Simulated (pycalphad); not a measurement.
Phase fractions of Mg-1.98Y (at.%)

CALPHAD calculation (pycalphad, COST 507 light-alloy database (1999)), 1 atm. These are 1990s assessments: newer ones move some temperatures and phases. Amounts are mole fractions of atoms. Diffusion is slow at the low end, where real alloys seldom reach equilibrium.

```json
[
 {"T (°C)": "677", "liquid": "1.000", "hcp": "-", "MG24Y5": "-"},
 {"T (°C)": "627", "liquid": "0.563", "hcp": "0.437", "MG24Y5": "-"},
 {"T (°C)": "577", "liquid": "-", "hcp": "1.000", "MG24Y5": "-"},
 {"T (°C)": "427", "liquid": "-", "hcp": "1.000", "MG24Y5": "-"},
 {"T (°C)": "377", "liquid": "-", "hcp": "0.982", "MG24Y5": "0.018"},
 {"T (°C)": "327", "liquid": "-", "hcp": "0.949", "MG24Y5": "0.051"},
 {"T (°C)": "277", "liquid": "-", "hcp": "0.924", "MG24Y5": "0.076"},
 {"T (°C)": "227", "liquid": "-", "hcp": "0.906", "MG24Y5": "0.094"},
 {"T (°C)": "177", "liquid": "-", "hcp": "0.893", "MG24Y5": "0.107"},
 {"T (°C)": "127", "liquid": "-", "hcp": "0.886", "MG24Y5": "0.114"},
 {"T (°C)": "77", "liquid": "-", "hcp": "0.883", "MG24Y5": "0.117"}
]
```

Database names, with the compositions (at.%) that they take in these runs: MG24Y5: Mg 84-86 Y 14-16.
